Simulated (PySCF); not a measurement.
Gas-phase reaction: 4 H3SiSiCl3 + 3 H2 = 6 SiH2Cl2 + Si2H6

Method: PySCF energies plus ideal-gas RRHO corrections (1 bar). † marks an energy on the PBE0/def2-TZVP geometry and frequencies. All species are closed-shell singlets. B3LYP is the form with VWN-RPA correlation. H3SiSiCl3: computed as isolated molecules; such fragments, hydroxides, amides, oligomers or adducts are transient or little studied in the gas.

B3LYP/def2-TZVP† gives ΔH°(298 K) = -63 kJ.

### Question
What do LDA/def2-TZVP†, BLYP/def2-TZVP†, M06-2X/def2-TZVP† give?

### Answer
LDA/def2-TZVP†: 34 kJ; BLYP/def2-TZVP†: -47 kJ; M06-2X/def2-TZVP†: -23 kJ. For scale, ΔH°(298 K) is -63 kJ at this level, -23 kJ at ωB97M-V/def2-TZVP†, and runs from -154 to 34 kJ over the 18 levels computed.
